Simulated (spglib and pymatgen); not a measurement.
Ba(NiAs)2: one structure

```yaml
crystal:
  lattice:
    - [-2.05202, 2.05202, 5.98451]
    - [2.05202, -2.05202, 5.98451]
    - [2.05202, 2.05202, -5.98451]
  atoms:
    - { symbol: Ba, position: [0.00000, 0.00000, 0.00000] }
    - { symbol: Ni, position: [0.75000, 0.25000, 0.50000] }
    - { symbol: Ni, position: [0.25000, 0.75000, 0.50000] }
    - { symbol: As, position: [0.34376, 0.34376, 0.00000] }
    - { symbol: As, position: [0.65624, 0.65624, 0.00000] }
```

Problem. Give it as an XYZ file.

Solution. 
```xyz
5
Lattice="-2.0520 2.0520 5.9845 2.0520 -2.0520 5.9845 2.0520 2.0520 -5.9845" Properties=species:S:1:pos:R:3 pbc="T T T"
Ba     0.0000     0.0000     0.0000
Ni     0.0000     2.0520     2.9923
Ni     2.0520     0.0000     2.9923
As     0.0000     0.0000     4.1145
As     0.0000     0.0000     7.8545
```

Structure: Materials Project mp-568280, relaxed with DFT. (spglib and pymatgen; tolerance 0.01 Å.)
